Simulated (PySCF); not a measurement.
Gas-phase reaction: GeH₂ + Br₂ ⇌ GeBr₂ + 2 H

Computed with PySCF and rigid-rotor harmonic-oscillator thermochemistry at 1 bar. † marks an energy on the PBE0/def2-TZVP geometry and frequencies; other levels use their own. MP2 and CCSD(T) freeze the core. 6-31G* has spherical d functions here. Open shells (unrestricted): H (multiplicity 2); the rest are closed-shell singlets. Br, Ge: all electrons, no relativistic terms. GeH₂: computed as isolated molecules; such fragments, hydroxides, amides, oligomers or adducts are transient or little studied in the gas. MP2 isn't extrapolated to the basis-set limit; its ΔH°(298 K) is 24.7 kJ in def2-SVP and 36.0 kJ in def2-TZVPP. CCSD(T) isn't extrapolated to the basis-set limit; its ΔH°(298 K) is 71.9 kJ in def2-SVP and 82.6 kJ in def2-TZVPP. The harmonic model lacks anharmonicity and excited electronic states, which grow with temperature; levels with a mode under 35 cm⁻¹ are left out. Soft modes under 120 cm⁻¹ make the harmonic entropy rough for GeBr₂.

```tsv
level	ΔE electronic, kJ	ΔH°(298 K), kJ	ΔS°(298 K), J/K	ΔG°(1200 K), kJ
CCSD(T)/def2-SVP†	92	72	83	-44
HF/6-31G*	8	-13	83	-129
MP2/def2-TZVPP†	56	36	83	-80
PBE0/def2-QZVP†	84	64	83	-52
PBE0/def2-TZVP	79	59	83	-56
r2SCAN/def2-TZVP†	75	56	83	-60
ωB97X-V/def2-TZVP†	101	81	83	-34
```
ΔH° is lowest at HF/6-31G* and highest at ωB97X-V/def2-TZVP†. No reference value is set beside these.
